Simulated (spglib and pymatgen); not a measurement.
PrFeSi: a form to analyse

A powder of PrFeSi is tetragonal.

Simulated powder pattern, Ag Kα, λ = 0.560885 Å (kinematic, ideal powder, no thermal factors, no anomalous dispersion; the 18 strongest lines at most, above 1 %, up to 2θ = 30°):

| 2θ (°) | I/Imax (%) |
|---|---|
| 4.54 | 8.9 |
| 9.14 | 100 |
| 11.22 | 33 |
| 12.07 | 67 |
| 12.11 | 40 |
| 13.64 | 20 |
| 14.45 | 83 |
| 15.80 | 10 |
| 15.89 | 56 |
| 18.36 | 34 |
| 19.90 | 29 |
| 20.00 | 33 |
| 21.00 | 24 |
| 22.55 | 20 |
| 25.51 | 18 |
| 25.57 | 27 |
| 26.45 | 11 |
| 26.88 | 25 |

Q: What lattice and cell parameters give these lines?

A: Centring P, a = b = 4.0575 Å, c = 7.0839 Å, α = β = γ = 90.00°. Lines: 4.54° (001), 9.14° (101), 11.22° (110), 12.07° (102), 12.11° (111), 13.64° (003), 14.45° (112), 15.80° (103), 15.89° (200), 18.36° (211), 19.90° (104), 20.00° (212), 21.00° (203), 22.55° (220), 25.51° (115), 25.57° (214), 26.45° (223), 26.88° (312). The structure behind the pattern has space group P4/nmm, origin choice 1 (No. 129); the lines alone need not fix it.

The structure is the DFT-relaxed one (GGA, GGA+U or r2SCAN) of Materials Project entry mp-1018895. Analysis: spglib and pymatgen, 0.01 Å.
